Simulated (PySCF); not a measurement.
Gas-phase reaction: 3 GeF₄ + GeCl₂ → 4 GeF₃ + 2 Cl

Method: PySCF energies plus ideal-gas RRHO corrections (1 bar). † marks an energy on the PBE0/def2-TZVP geometry and frequencies; other levels use their own. MP2 and CCSD(T) freeze the core. Open shells (unrestricted): GeF₃ (multiplicity 2), Cl (multiplicity 2, electronic degeneracy 6); the rest are closed-shell singlets. Spin-orbit splitting is ignored; it lowers the true energy and changes the entropy of Cl. Ge: all electrons, no relativistic terms. GeF₃: computed as isolated molecules; such fragments, hydroxides, amides, oligomers or adducts are transient or little studied in the gas. MP2 isn't extrapolated to the basis-set limit; its ΔH°(298 K) is 1008.1 kJ in def2-SVP and 1063.5 kJ in def2-TZVPP. CCSD(T) isn't extrapolated to the basis-set limit; its ΔH°(298 K) is 992.4 kJ in def2-SVP and 1036.6 kJ in def2-TZVPP. The harmonic model lacks anharmonicity and excited electronic states, which grow with temperature; levels with a mode under 35 cm⁻¹ are left out.

```tsv
level	ΔE electronic, kJ	ΔH°(298 K), kJ	ΔS°(298 K), J/K	ΔG°(600 K), kJ
BLYP/def2-TZVP†	913	904	331	705
CCSD(T)/def2-SVP†	1001	992	331	794
M06-2X/def2-TZVP†	1032	1023	331	824
MP2/def2-TZVPP†	1073	1064	331	865
PBE/def2-SVP	982	973	331	774
PBE0/def2-SVP†	999	990	331	791
LDA/def2-TZVP†	1115	1106	331	907
ωB97M-V/def2-TZVP†	1025	1016	331	817
ωB97X-V/def2-TZVP†	1032	1023	331	824
```
ΔH° is lowest at BLYP/def2-TZVP† and highest at LDA/def2-TZVP†. No reference value is set beside these.
